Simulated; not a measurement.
A run for the program: R-wB97M-V/def2-TZVPP on C2H6O2 (SMILES OCCO), a point of a torsion scan.

Input for the program:
```yaml
crystal:
  periodic: [false, false, false]
  atoms:
    - {symbol: O, position_ang: [1.43844676, -0.27549948, 0.65472641]}
    - {symbol: C, position_ang: [0.54744159, 0.63510423, 0.05110942]}
    - {symbol: C, position_ang: [-0.75258164, -0.03844591, -0.40619596]}
    - {symbol: O, position_ang: [-1.65469133, -0.23602415, 0.65112790]}
    - {symbol: H, position_ang: [1.70479207, -0.93349596, 0.00286612]}
    - {symbol: H, position_ang: [0.32234290, 1.38423305, 0.81279279]}
    - {symbol: H, position_ang: [1.02511671, 1.13174143, -0.80443977]}
    - {symbol: H, position_ang: [-1.27064790, 0.60156726, -1.12384773]}
    - {symbol: H, position_ang: [-0.51389529, -0.99555871, -0.89810416]}
    - {symbol: H, position_ang: [-1.17852188, -0.66230244, 1.37463252]}
basis:
  gaussian:
    orbitals: def2-TZVPP
hamiltonian:
  xc: {name: wB97M-V}
scf: {lower_state_search: off}
```

Output:

```
WARN dft: RAYON_NUM_THREADS=2 ignored (pool sized by the plan → 2); use --threads N
Functional definition: wB97M-V
these checks for a lower state are left out or cut short: stability, starts, cluster_reference, orbital_swaps, neighbouring_geometries, increment
integrals: 0.13 GiB planned
1016 factors; their error is unknown
integrals: 0.17 GiB planned
258 factors; integrals over basis functions are off by at most 7.9e-6 eV
mean field: 1.23 GiB planned
mean field evaluation 1: about -6260.7140 eV, gradient 5.3e1 eV
mean field evaluation 2: about -6261.2978 eV, gradient 5.4e1 eV
mean field evaluation 4: about -6265.7023 eV, gradient 1.8e0 eV
mean field evaluation 8: about -6265.7146 eV, gradient 4.4e-2 eV
mean field evaluation 16: about -6265.6999 eV, gradient 3.4e-5 eV
mean field -6265.69988958 eV, -230.2602238980 hartree, gradient 4.4e-6 eV, S^2 0.000000; 0 other end points of the search recorded, 0 dependent functions left out
reference -6265.69993041 eV, -230.2602253988 hartree; 17, 17 occupied and 191, 191 virtual orbitals, 1016 factors
Total energy: -6265.69993041 eV, -230.2602253988 hartree
Checks for a lower state left out: stability, starts, cluster_reference, orbital_swaps, neighbouring_geometries, increment
```

The calculation finished and met its thresholds.

Cost: very roughly 6 core-seconds.
